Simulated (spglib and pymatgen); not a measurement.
## Rb₂NbCl₆: a form to analyse

```cif
data_Cl24Nb4Rb8
_chemical_formula_sum 'Rb8 Nb4 Cl24'
_space_group_name_H-M_alt 'Fm-3m'
_space_group_IT_number 225
_space_group_name_Hall '-F 4 2 3'
_cell_length_a 10.08633
_cell_length_b 10.08633
_cell_length_c 10.08633
_cell_angle_alpha 90.000
_cell_angle_beta 90.000
_cell_angle_gamma 90.000
loop_
_atom_site_label
_atom_site_type_symbol
_atom_site_symmetry_multiplicity
_atom_site_Wyckoff_symbol
_atom_site_fract_x
_atom_site_fract_y
_atom_site_fract_z
_atom_site_occupancy
Rb1 Rb 8 c 0.25000 0.25000 0.25000 1
Nb1 Nb 4 a 0.00000 0.00000 0.00000 1
Cl1 Cl 24 e 0.00000 0.00000 0.24108 1
```

Task: List the strongest reflections for neutron radiation (λ = 1.5401 Å).

Result: Simulated powder pattern, neutron, λ = 1.5401 Å (kinematic, ideal powder, no thermal factors, coherent scattering alone; the 30 strongest lines at most, above 1 %, up to 2θ = 90°):

```json
[
 {"2θ (°)": "15.20", "I/Imax (%)": "10.0", "hkl": "(111)"},
 {"2θ (°)": "17.57", "I/Imax (%)": "7.9", "hkl": "(200)"},
 {"2θ (°)": "29.34", "I/Imax (%)": "2.8", "hkl": "(311)"},
 {"2θ (°)": "30.67", "I/Imax (%)": "100", "hkl": "(222)"},
 {"2θ (°)": "35.56", "I/Imax (%)": "84", "hkl": "(400)"},
 {"2θ (°)": "39.93", "I/Imax (%)": "6.1", "hkl": "(420)"},
 {"2θ (°)": "46.74", "I/Imax (%)": "7.2", "hkl": "(511)+(333)"},
 {"2θ (°)": "51.17", "I/Imax (%)": "88", "hkl": "(440)"},
 {"2θ (°)": "53.70", "I/Imax (%)": "5.6", "hkl": "(531)"},
 {"2θ (°)": "54.53", "I/Imax (%)": "4.4", "hkl": "(442)+(600)"},
 {"2θ (°)": "60.85", "I/Imax (%)": "89", "hkl": "(622)"},
 {"2θ (°)": "63.87", "I/Imax (%)": "41", "hkl": "(444)"},
 {"2θ (°)": "66.08", "I/Imax (%)": "7.0", "hkl": "(551)+(711)"},
 {"2θ (°)": "66.81", "I/Imax (%)": "3.1", "hkl": "(640)"},
 {"2θ (°)": "71.81", "I/Imax (%)": "3.9", "hkl": "(553)+(731)"},
 {"2θ (°)": "75.29", "I/Imax (%)": "24", "hkl": "(800)"},
 {"2θ (°)": "78.04", "I/Imax (%)": "4.0", "hkl": "(644)+(820)"},
 {"2θ (°)": "82.78", "I/Imax (%)": "3.7", "hkl": "(555)+(751)"},
 {"2θ (°)": "83.45", "I/Imax (%)": "58", "hkl": "(662)"},
 {"2θ (°)": "86.13", "I/Imax (%)": "84", "hkl": "(840)"},
 {"2θ (°)": "88.14", "I/Imax (%)": "4.9", "hkl": "(911)+(753)"},
 {"2θ (°)": "88.81", "I/Imax (%)": "2.7", "hkl": "(842)"}
]
```

Coordinates from mp-571513 of the Materials Project (computed, not measured). Analysis: spglib and pymatgen, 0.01 Å.
